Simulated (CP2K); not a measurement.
The C K edge of 2-fluorocarbonylimidazole was computed by TDDFT (CP2K XAS_TDP, aug-cc-pVDZ, TDA) at these levels: PBE, PBEh(45%) and PBEh(45%) + GW2X. The first three lines of C2 (bonded to C, F and O) with a strength over 0.0015, energy in eV and strength:

```tsv
run	first	second	third
1	290.39 (0.064)	294.80 (0.050)	296.10 (0.016)
2	283.73 (0.066)	288.14 (0.051)	289.44 (0.016)
3	271.08 (0.020)	273.14 (0.003)	274.91 (0.030)
```

**Question.** Which run is which?

Run 1: PBEh(45%) + GW2X (45 % exact exchange). Run 2: PBEh(45%) (45 % exact exchange). Run 3: PBE (0 % exact exchange). Self-interaction lifts the core level, so the uncorrected lines rise with the share of exact exchange. The GW2X run keeps the spacings of its parent: 4.41 eV between the first two lines in run 1, 4.41 eV in run 2. Its shift is +6.66 eV, since the Kohn–Sham level at this share of exchange lies that far above the quasiparticle level.

Wall times in the study that this comes from, which may hold more runs than are used here (CP2K, core-level spectrum, C4H3FN2O, 11 atoms, basis aug-cc-pVDZ), all on 2 threads of Arm Neoverse V1, shared host:

| level | runs | wall time |
| --- | --- | --- |
| PBEh(45%), all-electron | 2 | 50 s to 2.1 min each |
| PBE, all-electron | 1 | 83 s |

[Banner, clock and machine lines of the logs are left out without a mark of their own.]

[Logs are printed without paths, hosts, clocks, repeated set-up lines and the standing remarks that a program may print on its own settings, such as how far it seeks lower states.]

[Hosts, paths, dates, database ids (printed as entryN), source tags and the programs' standing remarks are cut or masked in the printed files.]
